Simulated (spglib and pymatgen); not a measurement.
Space group R-3m, hexagonal axes (No. 166); a = b = 6.641 Å, c = 28.964 Å, α = β = 90.00°, γ = 120.00°

```
atom  site  symmetry       x       y       z
----  ----  --------  ------  ------  ------
Cs      6c        3m  0.0000  0.0000  0.1937
Ga     18h        .m  0.1395  0.2790  0.0755
Ga      6c        3m  0.0000  0.0000  0.4550
Ga     18h        .m  0.4009  0.2004  0.0184
```

Q: How many optical modes are there at Γ, of which symmetry, and which show in IR and Raman spectra?

A: Point group -3m, 16 atoms in the primitive cell, 48 modes. Γ = 6A1g + 2A2g + 8Eg + 2A1u + 6A2u + 8Eu. Acoustic: A2u + Eu. IR active: 5A2u + 7Eu. Raman active: 6A1g + 8Eg. Silent: 2A2g + 2A1u. (Labels as in phonopy's character tables, standard setting.)

The structure is the DFT-relaxed one (GGA, GGA+U or r2SCAN) of Materials Project entry mp-30574. Analysis: spglib and pymatgen, 0.01 Å.
